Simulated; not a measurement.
# the Si face of 3C-SiC(111): modes of surface species, part 2 of 3

Aim: bond lengths and vibrational modes of species bound on the Si face of 3C-SiC(111).

DFT PBE, scalar-relativistic, plane waves, PAW; PAW set soft_1.

So far. Step 2 (Relaxation of the host): The forces vanish by symmetry. Step 3 (Relaxation in the fixed cell: H): The largest force component left on a free atom is 0.28 meV/Å.

## 4. Force constants among chosen sites: H

Only 6 sites are displaced (3 Si, 2 C and 1 H), with their periodic images, and all others stay at rest. This gives the modes that are localised on these sites for less work than the whole matrix.

File input.yaml:

```yaml
crystal:
  lattice:
    - [3.0968442775, 0.0, 0.0]
    - [-1.5484221388, 2.6819458159, 0.0]
    - [0.0, 0.0, 50.4039925727]
  atoms:
    - { symbol: C, position: [0.0, 0.0, 0.1709961046] }
    - { symbol: Si, position: [0.3333333333, 0.6666666667, 0.1835372469] }
    - { symbol: C, position: [0.3333333333, 0.6666666667, 0.2210980442] }
    - { symbol: Si, position: [0.6666666667, 0.3333333333, 0.233643561] }
    - { symbol: C, position: [0.6666666667, 0.3333333333, 0.2712629012] }
    - { symbol: Si, position: [0.0, 0.0, 0.2838094297] }
    - { symbol: C, position: [0.0, 0.0, 0.3214340844] }
    - { symbol: Si, position: [0.3333333333, 0.6666666667, 0.333973915] }
    - { symbol: C, position: [0.3333333333, 0.6666666667, 0.3716076838] }
    - { symbol: Si, position: [0.6666666667, 0.3333333333, 0.3838882399] }
    - { symbol: H, position: [0.0, 0.0, 0.1491242942] }
    - { symbol: H, position: [0.6666666667, 0.3333333333, 0.4136538601] }
  periodic: [true, true, false]
kpoints:
  mp_grid: { grid: [10, 10, 1] }
hamiltonian:
  xc: pbe
  pseudopotentials: { kind: paw, paw: { folder: soft_1 } }
scf:
  occupations: { method: gaussian, width: 0.03 }
output:
  eigenvalues: true
phonons:
  method: fd
  supercell: [1, 1, 1]
  displaced_sites: [5, 6, 7, 8, 9, 11]
  rigid_motions: translations
```

Launch:

```bash
$ dft run input.yaml --threads 8 --pin off --max-ram 20480MiB --backend cpu --events-out ev --progress --plain --runs-dir out
```

Numbers of over 12 decimals in the logs are rounded to 6 here.

The program printed:

```text
[...]
Crystal: 12 atoms, lattice volume = 418.634 Å³
Basis set: ecut = 420 eV, 8137 PW (Γ), exchange–correlation on 48×48×720 points (8 copies of the dense FFT grid, shifted against one another)
Bands: 33, of which v1, the nominal top of the filled ones, is band 21 counted from 1 (20 counted from 0)
Symmetry: 6 space group operations
k-points: 14 of 100 (time reversal used)
[...]
SCF iter   1: F=—  HF=-4477.380924 eV  |F-HF|=—  |Δ(HF+E_count)|=         —  Δρ=7.70e-2  dr2=3.12e1  ethr=3.10e-3  ⟨swp⟩=14.2  Hψ=4399  notcnv=0  defer=5
[...]
SCF iter  14: F=-4467.634155 eV  HF=-4467.634155 eV  |F-HF|=2.82e-11  |Δ(HF+E_count)|=  3.21e-10  Δρ=8.28e-8  dr2=3.75e-11  ethr=1.00e-12  ⟨swp⟩=45.0  Hψ=6221  notcnv=0
SCF 1 converged in 14 iterations: F = -4467.634155 eV  dr2 = 3.75e-11
[...]
Symmetry: 2 space group operations
k-points: 31 of 100 (time reversal used)
[...]
SCF iter   9: F=-4467.634081 eV  HF=-4467.634081 eV  |F-HF|=1.30e-10  |Δ(HF+E_count)|=  6.55e-11  Δρ=2.18e-8  dr2=2.25e-12  ethr=1.00e-12  ⟨swp⟩=9.0  Hψ=5905  notcnv=0
SCF 2 converged in 9 iterations: F = -4467.634081 eV  dr2 = 2.25e-12
[...]
SCF iter   7: F=-4467.634081 eV  HF=-4467.634081 eV  |F-HF|=2.91e-11  |Δ(HF+E_count)|=  7.28e-11  Δρ=1.59e-8  dr2=2.54e-12  ethr=1.00e-12  ⟨swp⟩=8.4  Hψ=6374  notcnv=0
SCF 3 converged in 7 iterations: F = -4467.634081 eV  dr2 = 2.54e-12
[...]
SCF iter   9: F=-4467.634085 eV  HF=-4467.634085 eV  |F-HF|=2.91e-11  |Δ(HF+E_count)|=  1.82e-11  Δρ=1.64e-8  dr2=3.93e-12  ethr=1.00e-12  ⟨swp⟩=9.0  Hψ=6002  notcnv=0
SCF 4 converged in 9 iterations: F = -4467.634085 eV  dr2 = 3.93e-12
[...]
SCF iter   7: F=-4467.634086 eV  HF=-4467.634086 eV  |F-HF|=1.02e-10  |Δ(HF+E_count)|=  2.18e-11  Δρ=1.62e-8  dr2=1.55e-12  ethr=1.00e-12  ⟨swp⟩=9.0  Hψ=5825  notcnv=0
SCF 5 converged in 7 iterations: F = -4467.634086 eV  dr2 = 1.55e-12
[...]
SCF iter   9: F=-4467.634081 eV  HF=-4467.634081 eV  |F-HF|=1.31e-10  |Δ(HF+E_count)|=  3.27e-11  Δρ=2.06e-8  dr2=1.57e-12  ethr=1.00e-12  ⟨swp⟩=8.9  Hψ=5892  notcnv=0
SCF 6 converged in 9 iterations: F = -4467.634081 eV  dr2 = 1.57e-12
[...]
SCF iter   7: F=-4467.634081 eV  HF=-4467.634081 eV  |F-HF|=0.00e0  |Δ(HF+E_count)|=  3.82e-11  Δρ=1.72e-8  dr2=2.64e-12  ethr=1.00e-12  ⟨swp⟩=8.3  Hψ=6405  notcnv=0
SCF 7 converged in 7 iterations: F = -4467.634081 eV  dr2 = 2.64e-12
[...]
SCF iter  10: F=-4467.634084 eV  HF=-4467.634084 eV  |F-HF|=2.35e-10  |Δ(HF+E_count)|=  1.46e-10  Δρ=1.01e-8  dr2=6.04e-13  ethr=1.00e-12  ⟨swp⟩=8.0  Hψ=5123  notcnv=0
SCF 8 converged in 10 iterations: F = -4467.634084 eV  dr2 = 6.04e-13
[...]
SCF iter   7: F=-4467.634085 eV  HF=-4467.634085 eV  |F-HF|=1.46e-11  |Δ(HF+E_count)|=  3.64e-12  Δρ=1.56e-8  dr2=1.71e-12  ethr=1.00e-12  ⟨swp⟩=9.0  Hψ=5811  notcnv=0
SCF 9 converged in 7 iterations: F = -4467.634085 eV  dr2 = 1.71e-12
[...]
SCF iter   9: F=-4467.634082 eV  HF=-4467.634082 eV  |F-HF|=5.82e-11  |Δ(HF+E_count)|=  5.64e-11  Δρ=1.93e-8  dr2=1.42e-12  ethr=1.00e-12  ⟨swp⟩=9.0  Hψ=5973  notcnv=0
SCF 10 converged in 9 iterations: F = -4467.634082 eV  dr2 = 1.42e-12
[...]
SCF iter   7: F=-4467.634081 eV  HF=-4467.634081 eV  |F-HF|=1.64e-11  |Δ(HF+E_count)|=  2.73e-11  Δρ=2.10e-8  dr2=2.91e-12  ethr=1.00e-12  ⟨swp⟩=8.5  Hψ=6446  notcnv=0
SCF 11 converged in 7 iterations: F = -4467.634081 eV  dr2 = 2.91e-12
[...]
SCF iter   9: F=-4467.634134 eV  HF=-4467.634134 eV  |F-HF|=7.46e-11  |Δ(HF+E_count)|=  6.64e-11  Δρ=1.04e-8  dr2=1.47e-12  ethr=1.00e-12  ⟨swp⟩=8.0  Hψ=5077  notcnv=0
SCF 12 converged in 9 iterations: F = -4467.634134 eV  dr2 = 1.47e-12
[...]
SCF iter   8: F=-4467.634133 eV  HF=-4467.634133 eV  |F-HF|=1.75e-10  |Δ(HF+E_count)|=  3.64e-11  Δρ=1.04e-8  dr2=7.51e-13  ethr=1.00e-12  ⟨swp⟩=9.1  Hψ=5845  notcnv=0
SCF 13 converged in 8 iterations: F = -4467.634133 eV  dr2 = 7.51e-13
SCF converged after 14 iterations
Free energy (F): -4467.634155 eV
[...]
Internal energy: -4467.634155 eV  (E = F + TS)
E sigma→0 (E₀):  -4467.634155 eV
Fermi energy:    -4.109818 eV
[...]
--- Forces (eV/Å), atoms counted from 1 ---
  atom   1  C      0.00000000    -0.00000000     0.68693885
  atom   2  Si     0.00000000     0.00000000    -0.66437535
  atom   3  C     -0.00000000    -0.00000000    -0.00006122
  atom   4  Si     0.00000000     0.00000000    -0.00022911
  atom   5  C     -0.00000000    -0.00000000    -0.00006772
  atom   6  Si     0.00000000     0.00000000    -0.00008242
  atom   7  C     -0.00000000    -0.00000000     0.00006782
  atom   8  Si     0.00000000     0.00000000    -0.00012211
  atom   9  C      0.00000000    -0.00000000    -0.00018263
  atom  10  Si     0.00000000     0.00000000     0.00027533
  atom  11  H      0.00000000     0.00000000    -0.02221363
  atom  12  H     -0.00000000    -0.00000000     0.00005178
  max |Σ_I F_I| component: 3.93e-7 eV/Å
--- Band table (eV; the first three rows and the last of 14) ---
  k-point 0: bands = [... 17 lower, -5.2072, -5.2072, -4.9629, -4.9629, -1.5261 (-1.5263°), -0.4542, 0.0750, 0.3016, ... 8 higher]
  k-point 1: bands = [... 17 lower, -5.6941, -5.5131, -5.3331, -5.0746, -1.3486 (-1.3487°), -0.2516, 0.2431, 0.5338, ... 8 higher]
  k-point 2: bands = [... 17 lower, -6.1893, -5.7451, -5.7100, -5.3915, -0.8655 (-0.8655°), -0.6372 (-0.6372°), -0.2965 (-0.2966°), 0.2582, ... 8 higher]
  k-point 13: bands = [... 17 lower, -7.6478, -7.5897, -7.5021, -7.0538, -1.0587, -0.9970, -0.2615, -0.2305, ... 8 higher]
  ° read free of the cell's end (the report's vacuum.weakly_bound_levels)
--- Phonons: 12 displaced members + reference (amplitude 0.0025 Å, Σ member SCF iterations 98) ---
  symmetry images taken by strict's conditions (phonons.symmetry_images: auto; settled by no image being taken that strict refuses)
  force constants formed among 6 of 12 sites (Si 5, C 6, Si 7, C 8, Si 9, H 11); the other 6 at rest. The modes move the named sites alone.
  the frequencies, the zero-point energy and the sums are of the block with the acoustic sum rule laid on its rows. Row sums over every site: 7.9e-4 eV/Å² at the most
  transpose residual: 6.5e-4 eV/Å²
  largest component of a force at the reference: 2.8e-4 eV/Å on a named site, 6.9e-1 eV/Å on a site at rest
  frequencies among the named sites at Γ of the cell (cm⁻¹): 84.31 84.31 144.11 213.92 213.92 399.92 430.93 430.93 566.36 734.41 734.41 758.74 758.74 779.06 779.06 852.26 918.18 2141.19
  unstable modes among the named sites: 0
  frequencies as built, with no sum rule (cm⁻¹): 84.31 84.31 144.10 213.92 213.92 399.91 430.93 430.93 566.36 734.41 734.41 758.74 758.74 779.06 779.06 852.26 918.17 2141.20
  zero-point energy: 0.683447 eV/cell   skipped modes (ω ≤ 0): 0
  not written: the harmonic force-constant file, the file of eigenvectors (these modes' are written with the force constants), the density of states and the dispersion, which are of every site
```

Elapsed: 1.8 min, on 8 threads of Arm Neoverse N1, shared host; peak memory 1.2 GiB.

The other atoms of the cell are at rest; shares are of the kinetic energy, a minus sign marks an imaginary mode, and where like sites share a mode the one named is one choice of several. Modes of the displaced sites:

| mode | frequency (cm⁻¹) | share of Si (%) | share of C (%) | share of H (%) | site with the largest share | its share (%) |
| --- | --- | --- | --- | --- | --- | --- |
| 1 | 84.3 | 72 | 27 | 2 | Si10 | 48 |
| 2 | 84.3 | 72 | 27 | 2 | Si10 | 48 |
| 3 | 144.1 | 76 | 22 | 2 | Si10 | 46 |
| 4 | 213.9 | 74 | 26 | 0 | Si8 | 48 |
| 5 | 213.9 | 74 | 26 | 0 | Si8 | 48 |
| 6 | 399.9 | 82 | 16 | 1 | Si10 | 33 |
| 7 | 430.9 | 100 | 0 | 0 | Si6 | 98 |
| 8 | 430.9 | 100 | 0 | 0 | Si6 | 98 |
| 9 | 566.4 | 97 | 3 | 0 | Si6 | 53 |
| 10 | 734.4 | 0 | 7 | 93 | H12 | 93 |
| 11 | 734.4 | 0 | 7 | 93 | H12 | 93 |
| 12 | 758.7 | 27 | 73 | 0 | C7 | 65 |
| 13 | 758.7 | 27 | 73 | 0 | C7 | 65 |
| 14 | 779.1 | 28 | 67 | 5 | C9 | 59 |
| 15 | 779.1 | 28 | 67 | 5 | C9 | 59 |
| 16 | 852.3 | 14 | 85 | 0 | C9 | 52 |
| 17 | 918.2 | 27 | 73 | 0 | C7 | 45 |
| 18 | 2141.2 | 4 | 0 | 96 | H12 | 96 |

The same force constants with another mass on the added atoms, against the natural mean mass; listed are the real modes with at least half of their motion on these atoms, followed through small steps of mass, less those that pass through avoided crossings, where the squared overlap of new and old mass-weighted patterns is under 0.8. Modes after a change of mass:

| substitution | mode | frequency (cm⁻¹) | after (cm⁻¹) | ratio |
| --- | --- | --- | --- | --- |
| D for H | 10 | 734.4 | 526.1 | 1.396 |
| D for H | 11 | 734.4 | 526.1 | 1.396 |
| D for H | 18 | 2141.2 | 1543.0 | 1.388 |

The highest mode of the block lies at 2141.2 cm⁻¹; the acoustic sum rule moved it by 0.0 cm⁻¹.

## 5. Relaxation in the fixed cell: OH

The slab carries OH. Its plane takes the lattice constant of the bulk relaxed at this level. The lowest layers and the H atoms that close the back face are held, and the other atoms relax. The program lengthens the typed cell of 29.1 Å along the normal to 51.9 Å, as its cut-off of the electrostatics needs, and moves no atom.

System of this step: OH on the Si face of 3C-SiC(111). The cell holds 13 atoms: 5 C, 5 Si, 2 H and 1 O. Its edges and angles: a = 3.097 Å, b = 3.097 Å, c = 51.867 Å, α = 90.0°, β = 90.0°, γ = 120.0°. It derives from SiC. Vacuum lies along c.

File input.yaml:

```yaml
crystal:
  lattice:
    - [3.0968445432, 0.0, 0.0]
    - [-1.5484222716, 2.6819455858, 0.0]
    - [0.0, 0.0, 29.066518706]
  atoms:
    - { symbol: C, position: [0.0, 0.0, 0.296523] }
    - { symbol: Si, position: [0.333333, 0.666667, 0.318271] }
    - { symbol: C, position: [0.333333, 0.666667, 0.383515] }
    - { symbol: Si, position: [0.666667, 0.333333, 0.405263] }
    - { symbol: C, position: [0.666667, 0.333333, 0.470507] }
    - { symbol: Si, position: [0.0, 0.0, 0.492255] }
    - { symbol: C, position: [0.0, 0.0, 0.557499] }
    - { symbol: Si, position: [0.333333, 0.666667, 0.579247] }
    - { symbol: C, position: [0.333333, 0.666667, 0.644492] }
    - { symbol: Si, position: [0.666667, 0.333333, 0.66624] }
    - { symbol: H, position: [0.0, 0.0, 0.258595] }
    - { symbol: O, position: [0.666667, 0.333333, 0.727613] }
    - { symbol: H, position: [0.951451, 0.333333, 0.741405] }
  periodic: [true, true, false]
kpoints:
  mp_grid: { grid: [10, 10, 1] }
hamiltonian:
  xc: pbe
  pseudopotentials: { kind: paw, paw: { folder: soft_1 } }
scf:
  occupations: { method: gaussian, width: 0.03 }
output:
  forces: true
  eigenvalues: true
relax:
  adjacent_minimum: "off"
  f_tol: 0.003
  max_steps: 120
  constraints: [{ sites: [0, 1, 10] }]
```

The program printed:

```text
[...]
Crystal: 13 atoms, lattice volume = 430.787 Å³
Basis set: ecut = 420 eV, 8369 PW (Γ), exchange–correlation on 48×48×720 points (8 copies of the dense FFT grid, shifted against one another)
Bands: 37, of which v1, the nominal top of the filled ones, is band 24 counted from 1 (23 counted from 0)
Symmetry: 1 space group operations
[...]
k-points: 52 of 100 (time reversal used)
[...]
- { symbol: C, position: [0.666779, 0.333478, 0.263610] }
    - { symbol: Si, position: [0.000115126, 0.000162184, 0.275797] }
    - { symbol: C, position: [0.000100081, 0.00026827, 0.312358] }
    - { symbol: Si, position: [0.333404, 0.666980, 0.324552] }
    - { symbol: C, position: [0.332097, 0.668369, 0.361208] }
    - { symbol: Si, position: [0.663955, 0.336536, 0.372997] }
    - { symbol: H, position: [0.0, 0.0, 0.144917] }
    - { symbol: O, position: [0.640661, 0.359997, 0.405068] }
    - { symbol: H, position: [0.803171, 0.198316, 0.413629] }
[key lines of the parts left out:]
SCF converged after 3 iterations
Free energy (F): -5035.958367 eV
Fermi energy:    -3.880252 eV
```

Wall time 5.1 min (8 threads); peak memory 1.4 GiB; 40 min of CPU time.

Step by step:

| step | energy less that of the first step (eV) | largest force component (eV/Å) |
| --- | --- | --- |
| 1 | 0.0000 | 2.6406 |
| 2 | -0.1404 | 1.5704 |
| 3 | -0.1947 | 0.3539 |
| 4 | -0.2057 | 0.2077 |
| 5 | -0.2099 | 0.1642 |
| 6 | -0.2113 | 0.0132 |
| 7 | -0.2113 | 0.0131 |
| 8 | -0.2114 | 0.0090 |
| 9 | -0.2114 | 0.0067 |
| 10 | -0.2071 | 0.3191 |
| 11 | -0.2114 | 0.0003 |
| 12 | -0.2114 | 0.0002 |

Relaxation step 10 was tried and not accepted.

The atoms that moved most (Å):

| atom | dx | dy | dz | length |
| --- | --- | --- | --- | --- |
| H13 | -0.250 | -0.362 | -0.096 | 0.451 |
| O12 | -0.122 | 0.072 | -0.139 | 0.198 |
| Si10 | -0.013 | 0.009 | -0.019 | 0.025 |
| C9 | -0.006 | 0.005 | 0.002 | 0.008 |

The largest force component left on a free atom is 0.24 meV/Å.

## 6. Force constants among chosen sites: OH

Only 7 sites are displaced (3 Si, 2 C, 1 O and 1 H), with their periodic images, and all others stay at rest. This gives the modes that are localised on these sites for less work than the whole matrix.

File input.yaml:

```yaml
crystal:
  lattice:
    - [3.0968445432, 0.0, 0.0]
    - [-1.5484222716, 2.6819455858, 0.0]
    - [0.0, 0.0, 51.8672117929]
  atoms:
    - { symbol: C, position: [0.0, 0.0, 0.1661722508] }
    - { symbol: Si, position: [0.333333, 0.666667, 0.1783598859] }
    - { symbol: C, position: [0.3333979393, 0.6667354881, 0.2148605345] }
    - { symbol: Si, position: [0.6667404777, 0.3334126505, 0.2270515126] }
    - { symbol: C, position: [0.6667794005, 0.3334780286, 0.2636097282] }
    - { symbol: Si, position: [0.0001151261, 0.0001621841, 0.2757971675] }
    - { symbol: C, position: [0.0001000812, 0.0002682696, 0.3123580397] }
    - { symbol: Si, position: [0.3334040388, 0.6669796531, 0.3245523228] }
    - { symbol: C, position: [0.3320965726, 0.6683688991, 0.3612079903] }
    - { symbol: Si, position: [0.6639548896, 0.3365356004, 0.3729971155] }
    - { symbol: H, position: [0.0, 0.0, 0.1449173022] }
    - { symbol: O, position: [0.6406605628, 0.3599966505, 0.4050677096] }
    - { symbol: H, position: [0.8031709404, 0.1983157343, 0.4136285719] }
  periodic: [true, true, false]
kpoints:
  mp_grid: { grid: [10, 10, 1] }
hamiltonian:
  xc: pbe
  pseudopotentials: { kind: paw, paw: { folder: soft_1 } }
scf:
  occupations: { method: gaussian, width: 0.03 }
output:
  eigenvalues: true
phonons:
  method: fd
  supercell: [1, 1, 1]
  displaced_sites: [5, 6, 7, 8, 9, 11, 12]
  rigid_motions: translations
```

The program printed:

```text
[...]
Crystal: 13 atoms, lattice volume = 430.787 Å³
Basis set: ecut = 420 eV, 8369 PW (Γ), exchange–correlation on 48×48×720 points (8 copies of the dense FFT grid, shifted against one another)
Bands: 37, of which v1, the nominal top of the filled ones, is band 24 counted from 1 (23 counted from 0)
Symmetry: 1 space group operations
k-points: 52 of 100 (time reversal used)
[...]
k-point 51: bands = [... 20 lower, -6.6517, -6.3209, -6.1237, -5.8736, -3.0108, -2.0711, -0.9708, -0.1496, ... 9 higher]
  ° read free of the cell's end (the report's vacuum.weakly_bound_levels)
[...]
transpose residual: 4.3e-4 eV/Å²
[...]
unstable modes among the named sites: 0
[...]
zero-point energy: 0.841897 eV/cell   skipped modes (ω ≤ 0): 0
[...]
[key lines of the parts left out:]
SCF converged after 15 iterations
Free energy (F): -5035.958367 eV
Fermi energy:    -3.880230 eV
```

It took 12 min on 8 threads; peak memory 1.6 GiB.

The other atoms of the cell are at rest; shares are of the kinetic energy, a minus sign marks an imaginary mode, and where like sites share a mode the one named is one choice of several. Modes of the displaced sites:

| mode | frequency (cm⁻¹) | share of Si (%) | share of C (%) | share of O (%) | share of H (%) | site with the largest share | its share (%) |
| --- | --- | --- | --- | --- | --- | --- | --- |
| 1 | 72.6 | 50 | 18 | 28 | 3 | Si10 | 35 |
| 2 | 74.2 | 54 | 20 | 25 | 2 | Si10 | 37 |
| 3 | 127.9 | 59 | 17 | 23 | 1 | Si10 | 37 |
| 4 | 163.2 | 26 | 11 | 33 | 30 | O12 | 33 |
| 5 | 196.3 | 53 | 20 | 25 | 2 | Si8 | 49 |
| 6 | 220.5 | 64 | 23 | 2 | 10 | Si8 | 33 |
| 7 | 253.2 | 39 | 14 | 41 | 6 | O12 | 41 |
| 8 | 292.0 | 5 | 1 | 37 | 56 | H13 | 56 |
| 9 | 370.5 | 68 | 17 | 14 | 1 | Si8 | 29 |
| 10 | 431.0 | 100 | 0 | 0 | 0 | Si6 | 98 |
| 11 | 431.1 | 100 | 0 | 0 | 0 | Si6 | 98 |
| 12 | 555.1 | 90 | 6 | 4 | 0 | Si6 | 58 |
| 13 | 756.3 | 26 | 74 | 0 | 0 | C7 | 49 |
| 14 | 759.9 | 27 | 73 | 0 | 0 | C7 | 68 |
| 15 | 770.7 | 28 | 72 | 0 | 0 | C9 | 49 |
| 16 | 784.8 | 26 | 72 | 2 | 1 | C9 | 67 |
| 17 | 808.6 | 14 | 62 | 24 | 1 | C9 | 51 |
| 18 | 897.6 | 28 | 64 | 8 | 0 | C7 | 64 |
| 19 | 958.7 | 40 | 35 | 24 | 1 | Si10 | 35 |
| 20 | 1034.2 | 3 | 0 | 5 | 91 | H13 | 91 |
| 21 | 3622.3 | 0 | 0 | 6 | 94 | H13 | 94 |

The same force constants with another mass on the added atoms, against the natural mean mass; listed are the real modes with at least half of their motion on these atoms, followed through small steps of mass, less those that pass through avoided crossings, where the squared overlap of new and old mass-weighted patterns is under 0.8. Modes after a change of mass:

| substitution | mode | frequency (cm⁻¹) | after (cm⁻¹) | ratio |
| --- | --- | --- | --- | --- |
| D for H | 8 | 292.0 | 256.9 | 1.137 |
| D for H | 21 | 3622.3 | 2637.5 | 1.373 |

The highest mode of the block lies at 3622.3 cm⁻¹; the acoustic sum rule moved it by 0.0 cm⁻¹.

(Part 2 of 3 ends here.)

[Logs are printed without paths, hosts, clocks, repeated set-up lines and the standing remarks that a program may print on its own settings, such as how far it seeks lower states.]

[Hosts, paths, dates, database ids (printed as entryN), source tags and the programs' standing remarks are cut or masked in the printed files.]
